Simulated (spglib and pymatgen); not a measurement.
Space group P-1 (No. 2); a = 6.759 Å, b = 7.056 Å, c = 11.922 Å, α = 74.43°, β = 76.43°, γ = 88.66°

| atom | site | symmetry | x | y | z |
|---|---|---|---|---|---|
| Yb | 2i | 1 | 0.0968 | 0.1343 | 0.2410 |
| Yb | 2i | 1 | 0.3412 | 0.6319 | 0.2567 |
| Mo | 2i | 1 | 0.5771 | 0.1863 | 0.1288 |
| Mo | 2i | 1 | 0.1458 | 0.4184 | 0.6224 |
| Br | 2i | 1 | 0.6664 | 0.0344 | 0.4996 |
| Br | 2i | 1 | 0.2251 | 0.2926 | 0.9772 |
| O | 2i | 1 | 0.3847 | 0.7227 | 0.0343 |
| O | 2i | 1 | 0.8127 | 0.1462 | 0.1713 |
| O | 2i | 1 | 0.4174 | 0.3402 | 0.2072 |
| O | 2i | 1 | 0.5878 | 0.0309 | 0.8135 |
| O | 2i | 1 | 0.3702 | 0.3674 | 0.6749 |
| O | 2i | 1 | 0.0060 | 0.5996 | 0.6893 |
| O | 2i | 1 | 0.2177 | 0.4963 | 0.4629 |
| O | 2i | 1 | 0.0260 | 0.8024 | 0.3199 |

List the spots of the zero-order Laue zone for the beam along [1 -1 0].

one of each Friedel pair, out to 0.48 1/Å (kinematic intensities, thin crystal, no double diffraction; above 0.5 % of the strongest):

```csv
hkl,g (1/Å),d (Å),I (%)
002,0.179,5.578,36
110,0.216,4.623,2.1
112,0.227,4.398,11
1 1 -1,0.262,3.823,11
113,0.280,3.575,0.9
1 1 -2,0.326,3.069,100
114,0.348,2.876,4.3
004,0.359,2.789,33
1 1 -3,0.400,2.501,34
222,0.406,2.463,0.8
221,0.410,2.440,31
223,0.422,2.372,47
115,0.424,2.360,32
220,0.433,2.312,3.2
2 2 -1,0.472,2.120,3.8
1 1 -4,0.479,2.086,14
```

The structure is the DFT-relaxed one (GGA, GGA+U or r2SCAN) of Materials Project entry mp-1194124. Analysis: spglib and pymatgen, 0.01 Å.
